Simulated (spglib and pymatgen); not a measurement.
```cif
data_Be2Cr2Dy6S14
_chemical_formula_sum 'Dy6 Be2 Cr2 S14'
_space_group_name_H-M_alt 'P63'
_space_group_IT_number 173
_space_group_name_Hall 'P 6c'
_cell_length_a 9.58398
_cell_length_b 9.58398
_cell_length_c 6.01623
_cell_angle_alpha 90.000
_cell_angle_beta 90.000
_cell_angle_gamma 120.000
loop_
_atom_site_label
_atom_site_type_symbol
_atom_site_symmetry_multiplicity
_atom_site_Wyckoff_symbol
_atom_site_fract_x
_atom_site_fract_y
_atom_site_fract_z
_atom_site_occupancy
Dy1 Dy 6 c 0.39275 0.24390 0.23387 1
Be1 Be 2 b 0.33333 0.66667 0.14985 1
Cr1 Cr 2 a 0.00000 0.00000 0.04067 1
S1 S 6 c 0.08945 0.22744 0.29966 1
S2 S 6 c 0.10210 0.58148 0.01367 1
S3 S 2 b 0.66667 0.33333 0.99996 1
```

Question: Which lines does a powder of this crystal give with Cu Kα radiation (λ = 1.54184 Å)?

Answer: Simulated powder pattern, Cu Kα, λ = 1.54184 Å (kinematic, ideal powder, no thermal factors, no anomalous dispersion; the 30 strongest lines at most, above 1 %, up to 2θ = 90°):

```tsv
2θ (°)	I/Imax (%)	hkl
18.21	88	(1 0 -1 1)
23.74	44	(1 1 -2 1)
26.08	100	(2 0 -2 1)
28.45	76	(1 2 -3 0)+(2 1 -3 0)
29.70	24	(0002)
32.18	22	(2 1 -3 1)+(1 2 -3 1)
35.23	25	(1 1 -2 2)
35.72	69	(3 0 -3 1)
36.91	41	(2 0 -2 2)
37.54	19	(2 2 -4 0)
39.13	16	(1 3 -4 0)+(3 1 -4 0)
41.59	68	(1 2 -3 2)+(2 1 -3 2)
42.02	48	(3 1 -4 1)+(1 3 -4 1)
46.59	11	(1 0 -1 3)
49.88	16	(3 1 -4 2)+(1 3 -4 2)
50.26	29	(3 2 -5 1)+(2 3 -5 1)
50.38	21	(4 1 -5 0)+(1 4 -5 0)
50.55	23	(2 0 -2 3)
52.78	33	(1 4 -5 1)+(4 1 -5 1)
56.69	12	(3 0 -3 3)
59.58	13	(1 4 -5 2)+(4 1 -5 2)
61.31	15	(3 1 -4 3)+(1 3 -4 3)
67.88	15	(3 2 -5 3)+(2 3 -5 3)
69.28	13	(1 2 -3 4)+(2 1 -3 4)
69.99	13	(1 4 -5 3)+(4 1 -5 3)
70.50	11	(1 5 -6 2)+(5 1 -6 2)
70.81	10	(4 3 -7 1)+(3 4 -7 1)
76.69	12	(3 4 -7 2)+(4 3 -7 2)
76.98	19	(6 1 -7 1)+(1 6 -7 1)
83.56	11	(4 1 -5 4)+(1 4 -5 4)
```

The structure is the DFT-relaxed one (GGA, GGA+U or r2SCAN) of Materials Project entry mp-1191669. By spglib and pymatgen, symprec 0.01 Å.
